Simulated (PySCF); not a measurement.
Series CXY, Y = H, computed as singlets and as triplets. All species are isolated molecules in the gas phase. One relaxed conformer stands for each flexible species; it need not be the lowest. Strings in code marks are SMILES.

The numbers are results of PBE-D3(BJ)/def2-TZVP // PBE0-D3(BJ)/def2-TZVP run with PySCF, not measurements. 

A: X = fluoro, multiplicity 3 (`F[CH]` (excited triplet))
B: X = amino, multiplicity 3 (`N[CH]` (excited triplet))
C: X = isocyano, multiplicity 3 (`[C-]#[N+][CH]` (lower triplet))
D: X = H, multiplicity 3 (`[CH2]` (lower triplet))
E: X = methyl, multiplicity 3 (`C[CH]` (lower triplet))
F: X = cyano, multiplicity 3 (`[CH]C#N` (lower triplet))

Task: Pick the species with the lowest highest occupied spin orbital.

Result: F (-6.62 eV); next is C (-5.95 eV).
